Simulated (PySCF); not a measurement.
Precursor series Nb Cl-OH. All species are isolated molecules in the gas phase. One relaxed conformer stands for each flexible species; it need not be the lowest.

Method: PBE-D3(BJ)/def2-TZVP // BP86-D3(BJ)/def2-SVP (PySCF 2.14.0). All candidates: neutral, multiplicity 1. 

```yaml
HOMO–LUMO gap: 4.42 eV
HOMO: -6.93 eV
LUMO: -2.52 eV
```

Question: Name which member has these values.
(A) [Nb(Cl)3(OH)2]
(B) [Nb(OH)5]
(C) [Nb(Cl)(OH)4]
(D) [Nb(Cl)2(OH)3]

Answer: B, [Nb(OH)5]. The others give [Nb(Cl)2(OH)3]: 3.85 eV, -7.06 eV, -3.21 eV; [Nb(Cl)3(OH)2]: 3.93 eV, -7.39 eV, -3.46 eV; [Nb(Cl)(OH)4]: 3.72 eV, -6.97 eV, -3.25 eV
